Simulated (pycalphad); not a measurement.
## Effect of Al content in Mg-Al

Computed with pycalphad from the COST 507 light-alloy database (1999), at 1 atm. The database dates from 1999; later assessments differ in places, in temperatures and in the compounds included. Phase fractions are per mole of atoms. Kinetics are ignored, which matters at the lower temperatures.

| alloy | liquidus (°C) | first solid | solidus (°C) | phases at 177 °C |
|---|---|---|---|---|
| Mg-1.873Al (wt.%) | 640 | hcp | 617 | hcp 1.00 |
| Mg-5.608Al (wt.%) | [?] | hcp | [?] | [?] |
| Mg-7.471Al (wt.%) | 611 | hcp | 512 | hcp 0.88, ALMG_GAMMA 0.12 |
| Mg-29.23Al (wt.%) | 471 | hcp | 436 | ALMG_GAMMA 0.64, hcp 0.36 |

Question: Fill in the missing entries.

Answer: 
- Mg-5.608Al (wt.%), liquidus (°C): 621
- Mg-5.608Al (wt.%), solidus (°C): 545
- Mg-5.608Al (wt.%), phases at 177 °C: hcp 0.93, ALMG_GAMMA 0.07

Database names, with the compositions (at.%) that they take in these runs: ALMG_GAMMA: Mg 59 Al 40.
